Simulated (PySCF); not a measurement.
Gas-phase reaction: 4 AlO + Al2H6 + 2 O → 6 AlOH

Energies from PySCF, thermal terms from the rigid-rotor harmonic-oscillator model, ideal gas at 1 bar. S°(298 K) at PBE0/def2-TZVP differs from the NASA 1993 table for AlOH (+24 J/mol/K); whether the harmonic model or the table's entry is off was not settled. † marks an energy on the PBE0/def2-TZVP geometry and frequencies; other levels use their own. Open shells (unrestricted): AlO (multiplicity 2), O (multiplicity 3, electronic degeneracy 9); the rest are closed-shell singlets. Spin-orbit splitting is ignored; it lowers the true energy and changes the entropy of O. Al2H6: computed as isolated molecules; such fragments, hydroxides, amides, oligomers or adducts are transient or little studied in the gas. The harmonic model lacks anharmonicity and excited electronic states, which grow with temperature; levels with a mode under 35 cm⁻¹ are left out. Soft modes under 120 cm⁻¹ make the harmonic entropy rough for AlOH.

ΔH° and ΔS° at 298 K: BLYP/def2-TZVP† -1852 kJ, -27 J/K; M06-2X/def2-TZVP† -2059 kJ, -27 J/K; PBE/def2-SVP -1901 kJ, -112 J/K.

**Question.** With the heat capacities included, give log10 K (1 bar) at 800, 1000, 1600, 1800, 2000 K from BLYP/def2-TZVP†, M06-2X/def2-TZVP†, PBE/def2-SVP.

**Answer.** 
| T (K) | BLYP/def2-TZVP† | M06-2X/def2-TZVP† | PBE/def2-SVP |
|---|---|---|---|
| 800 | 120.0 | 133.5 | 118.5 |
| 1000 | 95.8 | 106.6 | 93.7 |
| 1600 | 59.5 | 66.3 | 56.4 |
| 1800 | 52.8 | 58.8 | 49.5 |
| 2000 | 47.4 | 52.8 | 43.9 |
